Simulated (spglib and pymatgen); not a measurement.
A powder of ScCo₂ is cubic.

Simulated powder pattern, Fe Kα, λ = 1.93735 Å (kinematic, ideal powder, no thermal factors, no anomalous dispersion; the 18 strongest lines at most, above 1 %, up to 2θ = 90°):

| 2θ (°) | I/Imax (%) |
|---|---|
| 28.17 | 23 |
| 46.83 | 19 |
| 55.54 | 100 |
| 58.24 | 51 |
| 68.38 | 9.9 |
| 75.52 | 4.5 |
| 86.98 | 6.0 |

### Question
What lattice and cell parameters give these lines?

### Answer
With 1/d² = (h² + k² + l²)/a², the values of sin²θ stand in the ratios 3 : 8 : 11 : 12 : 16 : 19 : 24. Centring F, a = b = c = 6.8953 Å, α = β = γ = 90.00°. Lines: 28.17° (111), 46.83° (220), 55.54° (311), 58.24° (222), 68.38° (400), 75.52° (331), 86.98° (422). The structure behind the pattern has space group Fd-3m, origin choice 1 (No. 227); the lines alone need not fix it.

The structure is the DFT-relaxed one (GGA, GGA+U or r2SCAN) of Materials Project entry mp-253. By spglib and pymatgen, symprec 0.01 Å.
